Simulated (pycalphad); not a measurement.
An equivalent pycalphad script:

```python
from pycalphad import Database, equilibrium, calculate, variables as v
import numpy as np
db = Database('COST507.tdb')
comps = ['MG', 'LI', 'AL', 'VA']
phases = ['AL12MG17', 'AL2LI3', 'AL4LI9', 'ALLI', 'ALLIMG_TAU', 'ALMG_BETA', 'ALMG_EPS', 'ALMG_GAMMA', 'BCC_A2', 'FCC_A1', 'HCP_A3', 'LIQUID']
eq = equilibrium(db, comps, phases, {v.X('LI'): 0.0953, v.X('AL'): 0.1308, v.T: np.arange(1600, 349, -50), v.P: 101325, v.N: 1}, output=['HM', 'SM'])
```

Source of the numbers: pycalphad with the COST 507 light-alloy database (1999); pressure 1 atm. No gas phase is included, though pure Mg would boil below 1327 °C. The database dates from 1999; later assessments differ in places, in temperatures and in the compounds included. Amounts are mole fractions of atoms. Diffusion is slow at the low end, where real alloys seldom reach equilibrium.

Results at three of the temperatures:

```
T = 850.00 K, P = 101325 Pa, N = 1 mol of atoms
G = -41542 J/mol, H = 21088 J/mol, S = 73.68 J/(mol K)  (SER reference)
chemical potentials (J/mol): Mg -37692, Li -60028, Al -50847
phase             fraction      x(Mg)      x(Li)      x(Al)
LIQUID              1.0000     0.7739     0.0953     0.1308
```

```
T = 750.00 K, P = 101325 Pa, N = 1 mol of atoms
G = -34579 J/mol, H = 14252 J/mol, S = 65.11 J/(mol K)  (SER reference)
chemical potentials (J/mol): Mg -31596, Li -51621, Al -39814
phase             fraction      x(Mg)      x(Li)      x(Al)
HCP_A3              0.5646     0.8646     0.0708     0.0646
LIQUID              0.4354     0.6563     0.1271     0.2167
```

```
T = 500.00 K, P = 101325 Pa, N = 1 mol of atoms
G = -20850 J/mol, H = 1848 J/mol, S = 45.40 J/(mol K)  (SER reference)
chemical potentials (J/mol): Mg -17957, Li -42751, Al -22008
phase             fraction      x(Mg)      x(Li)      x(Al)
HCP_A3              0.7976     0.9534     0.0089     0.0377
ALLI                0.1805     0.0034     0.4886     0.5080
ALMG_GAMMA          0.0219     0.5871       none     0.4129
```

Changes of the phase set, refined by bisection:

| T (°C) | phases above | phases below |
|---|---|---|
| 551.7 | LIQUID | HCP_A3 + LIQUID |
| 405.6 | HCP_A3 + LIQUID | ALLI + HCP_A3 + LIQUID |
| 397.1 | ALLI + HCP_A3 + LIQUID | ALLI + HCP_A3 |
| 267.6 | ALLI + HCP_A3 | ALLI + ALMG_GAMMA + HCP_A3 |

Database names, with the compositions (at.%) that they take in these runs: ALLI: Al 50 Li 49 Mg 0-2; ALMG_GAMMA: Mg 59 Al 41. HCP_A3 is hcp. An entry "none" or "no" means that the model of the phase leaves that element out.
